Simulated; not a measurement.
Starting geometry of a relaxation: Al(Me)3(OH2) (intended: bonds 3 Al–C, 1 Al–O, 9 C–H, 2 H–O), reference geometry (rough xTB geometry).

```xyz
16

Al     0.1088    -0.1206    -0.0984
C      1.1020     1.3910    -0.9775
H      1.8273     1.0085    -1.7003
H      1.6862     2.0006    -0.2787
H      0.4683     2.0876    -1.5372
C      1.0916    -1.1117     1.3494
H      1.4928    -0.4709     2.1423
H      1.9532    -1.6488     0.9446
H      0.4781    -1.8673     1.8487
C     -1.3428    -1.0517    -1.1314
H     -1.9339    -0.3812    -1.7658
H     -2.0575    -1.5998    -0.5093
H     -0.9212    -1.7966    -1.8108
O     -1.1110     0.9358     1.0212
H     -2.0600     1.0075     0.8939
H     -0.7818     1.6177     1.6091
```
Charge 0, spin multiplicity 1.

Calculation: PBE0/def2-TZVP, restricted.

After 21 energy evaluations the energy has fallen by 2.37 kcal/mol and the intended bonds are there. The end point (Cs): minimum.

Final geometry:
Bonds (Å): Al1–C2 1.981, Al1–C6 1.969, Al1–C10 1.981, Al1–O14 2.061, C2–H3 1.096, C2–H4 1.097, C2–H5 1.097, C6–H7 1.095, C6–H8 1.096, C6–H9 1.095, C10–H11 1.097, C10–H12 1.097, C10–H13 1.096, O14–H15 0.964, O14–H16 0.964; angles (°): C2–Al1–C6 117.9, C2–Al1–C10 117.8, C2–Al1–O14 96.4, C6–Al1–C10 117.9, C6–Al1–O14 102.6, C10–Al1–O14 96.4, Al1–C2–H3 110.5, Al1–C2–H4 113.0, Al1–C2–H5 113.6, H3–C2–H4 105.7, H3–C2–H5 106.0, H4–C2–H5 107.6, Al1–C6–H7 112.5, Al1–C6–H8 111.1, Al1–C6–H9 112.5, H7–C6–H8 106.6, H7–C6–H9 107.3, H8–C6–H9 106.6, Al1–C10–H11 113.6, Al1–C10–H12 113.0, Al1–C10–H13 110.5, H11–C10–H12 107.6, H11–C10–H13 106.0, H12–C10–H13 105.7, Al1–O14–H15 110.1, Al1–O14–H16 110.2, H15–O14–H16 107.3.

Bonds are judged by distance (1.2 times the sum of covalent radii, 1.32 for bridging hydrogen, 1.5 where pieces are held stiffly; atoms across a flat four-ring of two O, N, S or halogen bridges, and doubly bridged s-block atoms, are not joined).
